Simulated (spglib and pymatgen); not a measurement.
Space group P2₁3 (No. 198); a = 9.890 Å, b = 9.890 Å, c = 9.890 Å, α = 90.00°, β = 90.00°, γ = 90.00°

| atom | site | symmetry | x | y | z |
|---|---|---|---|---|---|
| Sr | 4a | .3. | 0.8525 | 0.8525 | 0.8525 |
| Sr | 4a | .3. | 0.5866 | 0.5866 | 0.5866 |
| P | 4a | .3. | 0.0368 | 0.0368 | 0.0368 |
| P | 12b | 1 | 0.0559 | 0.6194 | 0.2820 |
| P | 12b | 1 | 0.1128 | 0.2308 | 0.2983 |
| Br | 4a | .3. | 0.4033 | 0.4033 | 0.4033 |

Primitive lattice vectors (Å):
```
9.8898  0.0000  0.0000
0.0000  9.8898  0.0000
0.0000  0.0000  9.8898
```

Problem. Compute the reciprocal basis b1, b2, b3 (a_i·b_j = 2π δ_ij).

Solution. rows in 1/Å:
```
0.6353  0.0000  0.0000
0.0000  0.6353  0.0000
0.0000  0.0000  0.6353
```

Zone volume 0.2564 Å⁻³.

Problem. Reduce the Γ-centred 4×4×4 Monkhorst–Pack mesh by symmetry and time reversal: how many points are left?

Solution. 11 of 64.

Structure: Materials Project mp-1195664, relaxed with DFT. (spglib and pymatgen; tolerance 0.01 Å.)
